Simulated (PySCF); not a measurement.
Gas-phase reaction: 2 SiCl4 + O2 → 2 SiOCl2 + 4 Cl

Method: PySCF energies (xtb for GFN2) plus ideal-gas RRHO corrections (1 bar). † marks an energy on the PBE0/def2-TZVP geometry and frequencies; other levels use their own. CCSD(T) freezes the core. 6-31G* has spherical d functions here. Open shells (unrestricted): O2 (multiplicity 3), Cl (multiplicity 2, electronic degeneracy 6); the rest are closed-shell singlets. GFN2 has no spin-polarisation term. Spin-orbit splitting is ignored; it lowers the true energy and changes the entropy of Cl. B3LYP is the form with VWN-RPA correlation. SiOCl2: computed as isolated molecules; such fragments, hydroxides, amides, oligomers or adducts are transient or little studied in the gas. CCSD(T) isn't extrapolated to the basis-set limit; its ΔH°(298 K) is 853.5 kJ in def2-SVP and 860.2 kJ in def2-TZVPP. The harmonic model lacks anharmonicity and excited electronic states, which grow with temperature; levels with a mode under 35 cm⁻¹ are left out.

```tsv
level	ΔE electronic, kJ	ΔH°(298 K), kJ	ΔS°(298 K), J/K	ΔG°(1600 K), kJ
B3LYP/6-31G*	849	845	408	193
CCSD(T)/def2-SVP†	858	854	407	203
GFN2-xTB	256	256	390	-361
HF/def2-TZVP†	693	689	407	38
M06-2X/def2-TZVP†	931	927	407	277
PBE/def2-SVP	991	986	407	336
PBE0/def2-QZVP†	939	935	407	285
PBE0/def2-SVP†	995	991	407	341
LDA/def2-TZVP†	1106	1102	407	452
ωB97M-V/def2-TZVP†	945	941	407	291
```
ΔH° is lowest at GFN2-xTB and highest at LDA/def2-TZVP†. No reference value is set beside these.
